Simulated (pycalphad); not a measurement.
# Effect of Cu content in Al-Li-Cu

CALPHAD calculation (pycalphad, COST 507 light-alloy database (1999)), 1 atm. The database dates from 1999; later assessments differ in places, in temperatures and in the compounds included. Amounts are mole fractions of atoms. Diffusion is slow at the low end, where real alloys seldom reach equilibrium.

| alloy | liquidus (°C) | first solid | solidus (°C) | phases at 152 °C |
|---|---|---|---|---|
| Al-9.45Li-0.21Cu (at.%) | (withheld) | fcc | (withheld) | (withheld) |
| Al-9.45Li-0.41Cu (at.%) | 651 | fcc | 589 | fcc 0.81, ALLI 0.15, ALCULI_T2 0.04 |
| Al-9.45Li-0.62Cu (at.%) | 650 | fcc | 570 | fcc 0.81, ALLI 0.14, ALCULI_T2 0.06 |
| Al-9.45Li-0.82Cu (at.%) | 649 | fcc | 554 | fcc 0.80, ALLI 0.13, ALCULI_T2 0.07 |
| Al-9.45Li-1.23Cu (at.%) | 646 | fcc | 548 | fcc 0.79, ALCULI_T2 0.11, ALLI 0.10 |
| Al-9.45Li-1.64Cu (at.%) | 644 | fcc | 546 | fcc 0.77, ALCULI_T2 0.15, ALLI 0.08 |

Q: Fill in the missing entries.

A: 
- Al-9.45Li-0.21Cu (at.%), liquidus (°C): 652
- Al-9.45Li-0.21Cu (at.%), solidus (°C): 611
- Al-9.45Li-0.21Cu (at.%), phases at 152 °C: fcc 0.82, ALLI 0.16, ALCULI_T2 0.02

Database names, with the compositions (at.%) that they take in these runs: ALCULI_T2: Al 57 Li 32 Cu 11; ALLI: Al 53 Li 46.
